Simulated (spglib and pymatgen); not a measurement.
# HoGa3: a form to analyse

HoGa₃: hexagonal, a = 6.0756 Å, b = 6.0756 Å, c = 9.3514 Å, α = 90.00°, β = 90.00°, γ = 120.00°.

### Question
Compute d for (130) and (-1 -1 2) and their interplanar angle.

### Answer
d(130) = 1.459 Å, d(-1 -1 2) = 2.547 Å, angle between normals 143.7°; both lie in the zone [3 -1 1].

### Question
Compute d for (120) and (-1 -1 2) and their interplanar angle.

### Answer
d(120) = 1.989 Å, d(-1 -1 2) = 2.547 Å, angle between normals 145.4°; both lie in the zone [4 -2 1].

### Question
Compute d for (-1 3 -2) and (3 -2 2) and their interplanar angle.

### Answer
d(-1 3 -2) = 1.830 Å, d(3 -2 2) = 1.830 Å, angle between normals 125.2°; both lie in the zone [2 -4 -7].

Structure: Materials Project mp-1188285, relaxed with DFT. Analysis: spglib and pymatgen, 0.01 Å.
